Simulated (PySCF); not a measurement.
Gas-phase reaction: 2 Al(CH3)2NH2 = 2 AlH(CH3)2 + N2H2

Method: PySCF energies plus ideal-gas RRHO corrections (1 bar). † marks an energy on the PBE0/def2-TZVP geometry and frequencies. All species are closed-shell singlets. Al(CH3)2NH2, AlH(CH3)2: computed as isolated molecules; such fragments, hydroxides, amides, oligomers or adducts are transient or little studied in the gas.

LDA/def2-TZVP† gives ΔH°(298 K) = 505 kJ.

Question: What do M06-2X/def2-TZVP†, PBE/def2-TZVP†, HF/def2-TZVP† give?

Answer: M06-2X/def2-TZVP†: 493 kJ; PBE/def2-TZVP†: 447 kJ; HF/def2-TZVP†: 439 kJ. For scale, ΔH°(298 K) is 505 kJ at this level, 467 kJ at ωB97M-V/def2-TZVP†, and runs from 405 to 505 kJ over the 18 levels computed.
